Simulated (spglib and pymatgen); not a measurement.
Film: Ba(NiP2)2, Immm (No. 71), a = 5.8357 Å, b = 6.3937 Å, c = 6.6099 Å, α = β = γ = 90.00°.

Substrate: Pt, Fm-3m (No. 225), a = b = c = 3.9432 Å, α = β = γ = 90.00°; face (001).

Question: How well do low-index faces of Ba(NiP2)2 match Pt (001)? Give a small common cell within about 3 % in length and 1 % in angle.

Answer: This is not unique; one that fits is lattice matching after Zur and McGill, cells up to 250 Å², about 3 % in length and 1 % in angle, strain as put on the film; geometry alone, chemistry at the interface ignored.

```json
[
 {"film face": "(100)", "film meshes": "none", "substrate meshes": "–", "area (Å²)": "–", "side 1 (Å)": "–", "side 2 (Å)": "–", "angle (°)": "–", "strain 1 (%)": "–", "strain 2 (%)": "–"},
 {"film face": "(010)", "film meshes": "6", "substrate meshes": "30", "area (Å²)": "233.2", "side 1 (Å)": "11.83", "side 2 (Å)": "19.72", "angle (°)": "90.0", "strain 1 (%)": "+1.4", "strain 2 (%)": "-0.6"},
 {"film face": "(001)", "film meshes": "6", "substrate meshes": "29", "area (Å²)": "225.5", "side 1 (Å)": "8.82", "side 2 (Å)": "25.71", "angle (°)": "84.1", "strain 1 (%)": "+1.9", "strain 2 (%)": "-1.0"},
 {"film face": "(110)", "film meshes": "8", "substrate meshes": "30", "area (Å²)": "233.2", "side 1 (Å)": "5.58", "side 2 (Å)": "41.82", "angle (°)": "90.0", "strain 1 (%)": "+2.4", "strain 2 (%)": "-0.5"}
]
```

Pt: Coordinates from mp-126 of the Materials Project (computed, not measured).

Structure: Materials Project mp-571420, relaxed with DFT. Analysis: spglib and pymatgen, 0.01 Å.
